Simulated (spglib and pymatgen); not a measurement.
## Cs2NaVF6 in R-3m

```cif
data_Cs12F36Na6V6
_chemical_formula_sum 'Cs12 Na6 V6 F36'
_space_group_name_H-M_alt 'R-3m :H'
_space_group_IT_number 166
_space_group_name_Hall '-R 3 2"'
_cell_length_a 6.37397
_cell_length_b 6.37397
_cell_length_c 31.29928
_cell_angle_alpha 90.000
_cell_angle_beta 90.000
_cell_angle_gamma 120.000
loop_
_atom_site_label
_atom_site_type_symbol
_atom_site_symmetry_multiplicity
_atom_site_Wyckoff_symbol
_atom_site_fract_x
_atom_site_fract_y
_atom_site_fract_z
_atom_site_occupancy
Cs1 Cs 6 c 0.00000 0.00000 0.28238 1
Cs2 Cs 6 c 0.00000 0.00000 0.12800 1
Na1 Na 6 c 0.00000 0.00000 0.40293 1
V1 V 3 a 0.00000 0.00000 0.00000 1
V2 V 3 b 0.00000 0.00000 0.50000 1
F1 F 18 h 0.14877 0.29753 0.03618 1
F2 F 18 h 0.04749 0.52374 0.12807 1
```

**Question.** Describe the stacking of atomic layers parallel to (001) and the surface mesh of an ideal cut.

**Answer.** Surface mesh 6.374 Å × 6.374 Å, angle 120.0°, area 35.18 Å². The stacking repeats (up to a lateral shift) every 10.433 Å. Layers (atoms within 0.1 Å grouped), per mesh:

| layer | height (Å) | atoms | gap to next (Å) |
|---|---|---|---|
| 1 | 0.00 | Na | 0.58 |
| 2 | 0.58 | Cs | 0.46 |
| 3 | 1.05 | F3 | 1.13 |
| 4 | 2.18 | V | 1.13 |
| 5 | 3.31 | F3 | 0.46 |
| 6 | 3.77 | Cs | 0.58 |
| 7 | 4.36 | Na | 1.83 |
| 8 | 6.19 | Cs F3 | 1.21 |
| 9 | 7.39 | V | 1.21 |
| 10 | 8.60 | F3 Cs | 1.83 |

Structure: Materials Project mp-561500, relaxed with DFT. (spglib and pymatgen; tolerance 0.01 Å.)
